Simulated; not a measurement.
**Input and output of a self-consistent single point for Sr2RuS4 (P1, 7 atoms in the cell) (unnamed code)**

Method of the run: PBE (plane waves, PAW; the unnamed code).

This input was run:

Input for a build of the unnamed code from before 0.2:
```yaml
crystal:
  lattice:
    - [-2.295109, 2.295109, 8.040619]
    - [2.295109, -2.295109, 8.040619]
    - [2.295109, 2.295109, -8.040619]
  atoms:
    - { symbol: Ru, position: [-0.000874, -0.007836, -0.011135] }
    - { symbol: Sr, position: [0.340309, 0.365257, -0.004540] }
    - { symbol: Sr, position: [0.640436, 0.626897, -0.020730] }
    - { symbol: S, position: [0.521720, 0.007077, 0.521640] }
    - { symbol: S, position: [0.003611, 0.514981, 0.511498] }
    - { symbol: S, position: [0.190006, 0.170442, -0.004511] }
    - { symbol: S, position: [0.804791, 0.823181, 0.007779] }
basis:
  ecutwfc: 420.0
kpoints:
  mp_grid:
    grid: [5, 5, 6]
    shift: [0.5, 0.5, 0.5]
hamiltonian:
  xc: pbe
  pseudopotentials:
    kind: paw
scf:
  occupations:
    method: fermi_dirac
    width: 0.136
output:
  forces: true
  eigenvalues: true
  stress: true
```

Log, with long lists cut:

```
WARN dft: RAYON_NUM_THREADS=1 ignored (pool sized by the plan → 1); use --threads N
basis.fft_grid_basis auto: the FFT boxes are laid along the combinations [[1, 0, 1], [0, 1, 1], [0, 0, 1]] of the cell's own vectors, 4.590, 4.590 and 8.671 Å …
scf.n_bands auto-derived: 38 (N_el = 60.0; filled up to band 30; 37 by the electrons, moments and atoms)
Pseudopotentials: kind: paw
Pseudopotential: Ru, paw, valence charge 16
Pseudopotential: Sr, paw, valence charge 10
Pseudopotential: S, paw, valence charge 6
Crystal: 7 atoms, lattice volume = 169.417 Å³
Basis set: ecut = 420 eV, 3315 PW (Γ), FFT grids on a1+a3, a2+a3, a3, exchange–correlation on 64×64×120 points (8 copies of the dense FFT grid, shifted against one another)
Bands: 38, of which v1, the nominal top of the filled ones, is band 30 counted from 1 (29 counted from 0)
Symmetry: 1 space group operations
Space group: P1 (ITA 1), of the structure as read, at distance tolerance 5.5e-5 Å
k-points: 75 of 150 (time reversal used)
Initial density: superposition of atomic densities (neutral atoms: chi_scale 0, normalization atom), corrected by the library's trained network
Initial wavefunctions: pseudopotential atomic-orbital guess
Eigensolver: davidson
Functional: x = pbe(κ = 0.804, μ = 0.2195149727645171), c = pbe(β = 0.06672455060314922)
SCF iter   1: F=—  HF=-16582.301251 eV  |F-HF|=—  |Δ(HF+E_count)|=         —  Δρ=5.62e-3  dr2=1.70e-1  ethr=1.77e-3  ⟨swp⟩=9.9  Hψ=15396  notcnv=0  defer=31
all-band conjugate gradients solve this SCF's bands
preconditioner: auto → Kerker (q_TF=auto, 2.295 Å⁻¹)
SCF iter   2: F=—  HF=-16582.292970 eV  |F-HF|=—  |Δ(HF+E_count)|=   8.28e-3  Δρ=2.62e-3  dr2=5.13e-2  ethr=2.84e-4  ⟨swp⟩=1.0  Hψ=3450  notcnv=0  defer=31
SCF iter   3: F=—  HF=-16582.288714 eV  |F-HF|=—  |Δ(HF+E_count)|=   4.26e-3  Δρ=6.77e-4  dr2=6.17e-3  ethr=8.55e-5  ⟨swp⟩=1.0  Hψ=2777  notcnv=0  defer=31
SCF iter   4: F=—  HF=-16582.288025 eV  |F-HF|=—  |Δ(HF+E_count)|=   6.89e-4  Δρ=2.86e-4  dr2=7.14e-4  ethr=1.03e-5  ⟨swp⟩=1.0  Hψ=2779  notcnv=0  defer=31
SCF iter   5: F=—  HF=-16582.287932 eV  |F-HF|=—  |Δ(HF+E_count)|=   9.37e-5  Δρ=1.50e-4  dr2=8.88e-5  ethr=1.19e-6  ⟨swp⟩=2.4  Hψ=4256  notcnv=0  defer=31
SCF iter   6: F=—  HF=-16582.287877 eV  |F-HF|=—  |Δ(HF+E_count)|=   5.49e-5  Δρ=5.38e-5  dr2=1.52e-5  ethr=1.48e-7  ⟨swp⟩=2.0  Hψ=4045  notcnv=0  defer=35
SCF iter   7: F=—  HF=-16582.287878 eV  |F-HF|=—  |Δ(HF+E_count)|=   9.56e-7  Δρ=1.64e-5  dr2=1.30e-6  ethr=2.54e-8  ⟨swp⟩=2.1  Hψ=4123  notcnv=0  defer=35
SCF iter   8: F=—  HF=-16582.287878 eV  |F-HF|=—  |Δ(HF+E_count)|=   3.13e-8  Δρ=6.37e-6  dr2=2.20e-7  ethr=2.17e-9  ⟨swp⟩=2.1  Hψ=3924  notcnv=0  defer=35
SCF iter   9: F=-16582.287878 eV  HF=-16582.287878 eV  |F-HF|=1.42e-8  |Δ(HF+E_count)|=   1.55e-8  Δρ=2.42e-6  dr2=2.74e-8  ethr=1.67e-10  ⟨swp⟩=12.7  Hψ=13751  notcnv=0
SCF 1 converged in 9 iterations: F = -16582.287878 eV  dr2 = 2.74e-8
SCF converged after 9 iterations
Free energy (F): -16582.287878 eV
Harris-Foulkes:  -16582.287878 eV  (|F-HF|=1.42e-8)
Internal energy: -16581.949812 eV  (E = F + TS)
E sigma→0 (E₀):  -16582.118845 eV
Entropy (-TS):   -0.338065 eV (-48.295 meV/atom)
Fermi energy:    7.208288 eV
--- Per-component energies (eV) ---
  E_band       = -469.677871
  E_kinetic    = 1428.555563
  E_local      = -4639.996689  (includes V_loc(G=0)·N_el)
  E_nonlocal   = 862.095102
  E_hartree    = 1556.937012
  E_xc         = -923.948946
  E_vxc        = -910.708392  (∫ρ·V_xc dr)
  E_paw        = -11251.776986  (= ΣΔE_a)
  E_vpaw       = -323.495063  (= ΣTr[D̂ρ^β])
  E_aug_tail   = -0.000165  (compensation charges beyond the density's cutoff)
  E_ewald      = -3613.814703
  E_smearing   = -0.338065  (= −TS)
  E_closure    = -0.000000  (closes the sum)
  Σ components = -16582.287878   (vs F -16582.287878, Δ=0.00e0)
--- Forces (eV/Å), atoms counted from 1 ---
  atom   1  Ru     0.74420963     0.83906678     0.22604822
  atom   2  Sr    -0.02601623     0.00513570     0.12625834
  atom   3  Sr     0.01871275     0.01187659    -0.50493883
  atom   4  S      0.28783935    -1.14342239    -0.16711259
  atom   5  S     -1.02309280     0.26179158    -0.17018688
  atom   6  S      0.02111833    -0.00054049    -1.99176500
  atom   7  S     -0.02277049     0.02609607     2.48158882
  max |Σ_I F_I| component: 1.08e-4 eV/Å
--- Stress (GPa, compression-positive) ---
       -1.311071       0.022181       0.318129
        0.022181      -1.406357      -0.141444
        0.318129      -0.141444      -2.359526
  P = ⅓ Tr σ = -1.6923 GPa (-16.923 kbar)
  The stress holds the Pulay correction. Without it, at fixed plane waves, as pw.x and ABINIT print it: P = -1.7018 GPa
--- Band table (eV; the first three rows and the last of 75) ---
  k-point 0: bands = ["-65.8335", "-35.9750", "-35.9511", "-35.6444", "-27.3466", "-27.0341", "-9.4745", "-9.3431", "-9.3300", "-9.2147", "-9.0573", "-9.0492", "-6.1492", "-5.2789", "-3.7209", "-3.4623", "2.3036", "2.5549", "3.1207", "3.4832", [...]
  k-point 1: bands = ["-65.8334", "-35.9767", "-35.9528", "-35.6443", "-27.3448", "-27.0322", "-9.4453", "-9.3696", "-9.3592", "-9.2033", "-9.0883", "-9.0837", "-5.5392", "-5.2339", "-3.6489", "-3.4908", "1.2617", "1.6352", "1.9286", "3.0728", [...]
  k-point 2: bands = ["-65.8334", "-35.9775", "-35.9535", "-35.6443", "-27.3440", "-27.0314", "-9.4357", "-9.3730", "-9.3708", "-9.1991", "-9.0982", "-9.0955", "-5.2243", "-5.2125", "-3.6610", "-3.5194", "0.7228", "1.3217", "1.4998", "3.0918", [...]
  k-point 74: bands = ["-65.8335", "-35.9742", "-35.9503", "-35.6444", "-27.3474", "-27.0351", "-9.4726", "-9.3254", "-9.3166", "-9.2443", "-9.0344", "-9.0325", "-6.3494", "-5.2960", "-3.8413", "-3.4851", "2.9123", "3.0429", "3.4311", "4.2774", [...]
```

The run converged in 9 iterations.

The starting cell was generated: these elements placed on a structure prototype, without a prior relaxation; it need not be a known phase or ordering of this composition. Its atoms were displaced at random. Spin polarisation is off. Forces in this geometry exceed 1 eV/Å. The unnamed code's pressure includes its estimate of the finite-basis (Pulay) stress.
